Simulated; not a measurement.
**A self-consistent single point of a (001) slab of Nb (cut from a parent of space group no. 229; 6 atoms in the cell) with the unnamed code**

Method of the run: PBEsol, PAW files made with PBE (plane waves; the unnamed code).

Input:

Input for the unnamed code:
```yaml
# Nb
crystal:
  lattice:
    - [3.31763000, 0.00000000, 0.00000000]
    - [0.00000000, 3.31763000, 0.00000000]
    - [0.00000000, 0.00000000, 22.29410000]
  atoms:
    - { symbol: Nb, position: [-0.00482400, 0.01272100, 0.38865200] }
    - { symbol: Nb, position: [0.49682400, 0.50012800, 0.31414900] }
    - { symbol: Nb, position: [0.00117900, -0.00685100, 0.53926100] }
    - { symbol: Nb, position: [0.49359300, 0.49834800, 0.46071500] }
    - { symbol: Nb, position: [0.01880900, -0.00558000, 0.68397400] }
    - { symbol: Nb, position: [0.49441900, 0.50123500, 0.61323900] }
basis:
  ecutwfc: 420.0 eV
kpoints:
  mp_grid: { grid: [8, 8, 1] }
hamiltonian:
  xc: pbesol
  pseudopotentials: { paw: { folder: ./paw }, kind: paw }
scf:
  occupations: { method: cold, width: 0.272 eV }
output:
  forces: true
  eigenvalues: true
  stress: true
```

Output (repeated stretches shortened):

```
Pseudopotentials: kind: paw
Pseudopotential: Nb, paw, valence charge 13
Crystal: 6 atoms, lattice volume = 245.384 Å³
Basis set: ecut = 420 eV, 4851 PW (Γ), exchange–correlation on 48×48×300 points (8 copies of the dense FFT grid, shifted against one another)
Bands: 47, of which v1, the nominal top of the filled ones, is band 39 counted from 1 (38 counted from 0)
Symmetry: 1 space group operations
Space group: P1 (ITA 1), of the structure as read, at distance tolerance 6.3e-5 Å
k-points: 34 of 64 (time reversal used)
PAW frozen core: Nb, regenerated for the run's functional, and the local potential with it
Initial density: superposition of atomic densities (neutral atoms: chi_scale 0, normalization atom)
Initial wavefunctions: pseudopotential atomic-orbital guess
Eigensolver: davidson
Functional: x = pbesol(κ = 0.804, μ = 0.12345679012345678), c = pbesol(β = 0.046)
SCF iter   1: F=—  HF=-26977.101706 eV  |F-HF|=—  |Δ(HF+E_count)|=         —  Δρ=6.95e-2  dr2=9.65e1  ethr=3.10e-3  ⟨swp⟩=7.7  Hψ=7537  notcnv=0
all-band conjugate gradients solve this SCF's bands
preconditioner: auto → LDOS
SCF iter   2: F=—  HF=-27036.660465 eV  |F-HF|=—  |Δ(HF+E_count)|=    5.96e1  S|Δr|=    0.00e0  Δρ=2.15e-1  dr2=3.14e3  ethr=3.10e-3  ⟨swp⟩=14.5  Hψ=17621  notcnv=0  defer=23  recentre
SCF iter   3: F=—  HF=-26972.695594 eV  |F-HF|=—  |Δ(HF+E_count)|=    6.40e1  S|Δr|=    0.00e0  Δρ=4.93e-2  dr2=5.79e1  ethr=3.10e-3  ⟨swp⟩=11.2  Hψ=11504  notcnv=0  defer=21
SCF iter   4: F=—  HF=-26969.661894 eV  |F-HF|=—  |Δ(HF+E_count)|=    3.03e0  S|Δr|=    0.00e0  Δρ=1.41e-2  dr2=3.33e0  ethr=3.10e-3  ⟨swp⟩=7.9  Hψ=5367  notcnv=0  defer=25
SCF iter   5: F=—  HF=-26969.124651 eV  |F-HF|=—  |Δ(HF+E_count)|=   5.37e-1  S|Δr|=    0.00e0  Δρ=1.03e-2  dr2=2.09e0  ethr=3.10e-3  ⟨swp⟩=3.2  Hψ=2844  notcnv=0  defer=13
SCF iter   6: F=—  HF=-26969.012374 eV  |F-HF|=—  |Δ(HF+E_count)|=   1.12e-1  S|Δr|=    0.00e0  Δρ=8.70e-3  dr2=1.36e0  ethr=2.68e-3  ⟨swp⟩=2.4  Hψ=2248  notcnv=0  defer=15
SCF iter   7: F=—  HF=-26968.959998 eV  |F-HF|=—  |Δ(HF+E_count)|=   5.24e-2  S|Δr|=    0.00e0  Δρ=2.90e-3  dr2=1.70e-1  ethr=1.74e-3  ⟨swp⟩=2.3  Hψ=2092  notcnv=0  defer=7
SCF iter   8: F=—  HF=-26968.951140 eV  |F-HF|=—  |Δ(HF+E_count)|=   8.86e-3  S|Δr|=    0.00e0  Δρ=3.37e-4  dr2=3.52e-3  ethr=2.18e-4  ⟨swp⟩=2.0  Hψ=2085  notcnv=0  defer=6
SCF iter   9: F=—  HF=-26968.951015 eV  |F-HF|=—  |Δ(HF+E_count)|=   1.25e-4  S|Δr|=    0.00e0  Δρ=2.65e-4  dr2=3.74e-3  ethr=4.51e-6  ⟨swp⟩=2.4  Hψ=2097  notcnv=0  defer=6
SCF iter  10: F=—  HF=-26968.951022 eV  |F-HF|=—  |Δ(HF+E_count)|=   6.75e-6  S|Δr|=    0.00e0  Δρ=2.55e-4  dr2=2.13e-3  ethr=4.51e-6  ⟨swp⟩=1.4  Hψ=1633  notcnv=0  defer=6
SCF iter  11: F=—  HF=-26968.950995 eV  |F-HF|=—  |Δ(HF+E_count)|=   2.68e-5  S|Δr|=    0.00e0  Δρ=5.55e-5  dr2=4.96e-5  ethr=2.73e-6  ⟨swp⟩=1.4  Hψ=1633  notcnv=0  defer=6
SCF iter  12: F=—  HF=-26968.951085 eV  |F-HF|=—  |Δ(HF+E_count)|=   9.04e-5  S|Δr|=    0.00e0  Δρ=1.40e-5  dr2=5.33e-6  ethr=6.36e-8  ⟨swp⟩=2.6  Hψ=2297  notcnv=0  defer=7
SCF iter  13: F=—  HF=-26968.951086 eV  |F-HF|=—  |Δ(HF+E_count)|=   2.58e-7  S|Δr|=    0.00e0  Δρ=4.79e-6  dr2=2.37e-7  ethr=6.83e-9  ⟨swp⟩=1.9  Hψ=1927  notcnv=0  defer=7
SCF iter  14: F=-26968.951086 eV  HF=-26968.951086 eV  |F-HF|=5.24e-9  |Δ(HF+E_count)|=   3.91e-9  S|Δr|=    0.00e0  Δρ=1.44e-6  dr2=1.86e-8  ethr=1.28e-10  ⟨swp⟩=20.1  Hψ=10401  notcnv=0
SCF 1 converged in 14 iterations: F = -26968.951086 eV  dr2 = 1.86e-8
SCF converged after 14 iterations
Stability not checked (fill_not_monotonic)
Free energy (F): -26968.951086 eV
Harris-Foulkes:  -26968.951086 eV  (|F-HF|=5.24e-9)
Internal energy: -26968.955503 eV  (E = F + TS)
E sigma→0 (E₀):  -26968.952558 eV
Entropy (-TS):   0.004417 eV (0.736 meV/atom)
Fermi energy:    5.951729 eV
--- Per-component energies (eV) ---
  E_band       = -1344.972994
  E_kinetic    = 2223.675158
  E_local      = -61493.144994  (includes V_loc(G=0)·N_el)
  E_nonlocal   = 582.320755
  E_hartree    = 29622.701889
  E_xc         = -979.812124
  E_vxc        = -1189.948191  (∫ρ·V_xc dr)
  E_paw        = -18158.584487  (= ΣΔE_a)
  E_vpaw       = -713.284869  (= ΣTr[D̂ρ^β])
  E_aug_tail   = 0.000233  (compensation charges beyond the density's cutoff)
  E_ewald      = 21232.755811
  E_core_change = 1.132257  (= ΣΔE_core)
  E_smearing   = 0.004417  (= −TS)
  E_closure    = 0.000000  (closes the sum)
  Σ components = -26968.951086   (vs F -26968.951086, Δ=0.00e0)
--- Forces (eV/Å), atoms counted from 1 ---
  atom   1  Nb    -0.01867499    -0.28110514    -0.98519666
  atom   2  Nb     0.00370943     0.09199333     1.59830524
  atom   3  Nb    -0.25351041     0.14471087     0.21337023
  atom   4  Nb     0.07904420     0.17007268    -0.05845862
  atom   5  Nb    -0.11291113     0.06247758    -1.26008404
  atom   6  Nb     0.30234456    -0.18814983     0.49199500
  max |Σ_I F_I| component: 6.89e-5 eV/Å
--- Stress (GPa, compression-positive) ---
       -6.164315       0.019655       0.026143
        0.019655      -6.150067       0.049378
        0.026143       0.049378      -5.135364
  P = ⅓ Tr σ = -5.8166 GPa (-58.166 kbar)
  The stress holds the Pulay correction. Without it, at fixed plane waves, as pw.x and ABINIT print it: P = -5.8219 GPa
--- Band table (eV; the first three rows and the last of 34) ---
  k-point 0: bands = ["-49.0738", "-49.0014", "-48.4348", "-48.3339", "-48.1736", "-48.1178", "-25.2332", "-25.1930", "-25.0715", "-25.0712", "-25.0306", "-25.0263", "-24.7342", "-24.6120", "-24.5905", "-24.5583", "-24.3773", "-24.3745", "-24.2493", [...]
  k-point 1: bands = ["-49.0695", "-48.9961", "-48.4218", "-48.3275", "-48.1776", "-48.1274", "-25.2433", "-25.2076", "-25.1183", "-25.0823", "-25.0590", "-25.0100", "-24.7291", "-24.7015", "-24.5694", "-24.4904", "-24.4605", "-24.3677", "-24.1721", [...]
  k-point 2: bands = ["-49.0592", "-48.9835", "-48.3856", "-48.3102", "-48.1895", "-48.1554", "-25.2784", "-25.2498", "-25.2206", "-25.1847", "-25.0287", "-24.9721", "-24.8085", "-24.7606", "-24.5141", "-24.4949", "-24.4865", "-24.3479", "-24.1486", [...]
  k-point 33: bands = ["-49.0272", "-48.9476", "-48.2819", "-48.2430", "-48.2260", "-48.1949", "-25.3582", "-25.3563", "-25.3365", "-25.3329", "-25.1384", "-25.0911", "-24.9104", "-24.9072", "-24.6100", "-24.6035", "-24.4526", "-24.4028", [...]
```

The run converged in 14 iterations.

The starting cell comes from a database of computed structures (which also holds hypothetical and non-ambient phases and stackings), without a prior relaxation at this level. The slab is cut from that crystal, and its faces are unrelaxed. Its atoms were displaced at random. Spin polarisation is off. Forces in this geometry exceed 1 eV/Å.

Cost on one core of a shared machine: roughly 80 s.
